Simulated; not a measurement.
# By hand: energy of the free P(010) layer (cell A) over P (black phosphorus, Cmce)

We look at the energy of the free P(010) layer (cell A) over P (black phosphorus, Cmce). Reaction: 4 P (black phosphorus) → cell A. A negative value means that the right-hand side lies lower. The value is per atom of the right-hand side.

A: a layer of P (black phosphorus, Cmce), 4 atoms, rectangular cell of 3.32 × 4.16 Å (13.8 Å²), symmetry Pmna within 0.02 Å, 2.2 Å thick under 16 Å of vacuum, in-plane vectors held at the crystal's; planes from bottom to top: P2 × 2; all atoms within 0.5 Å of the crystal's sites, in a cell too small to show a reconstruction; spin state with PBE: run without spin.

Setting: static, neutral cells (PAW) whose structures rest at the PBE+D3(BJ) level. The program runs with its PAW set soft_1. Space groups of crystals are read within 0.01 Å.

Total energies of the cells in eV, at zero smearing width. They compare only within one column; the weights balance every element.

```tsv
cell	atoms	weight	PBE+D3(BJ)
A: P(010) layer	4	+1	-3023.57806
P (black phosphorus)	4	−1	-3024.15819
```

PBE+D3(BJ): (-3023.57806) − (-3024.15819) = 0.580 eV; dividing by 4 atoms gives 145 meV/atom.
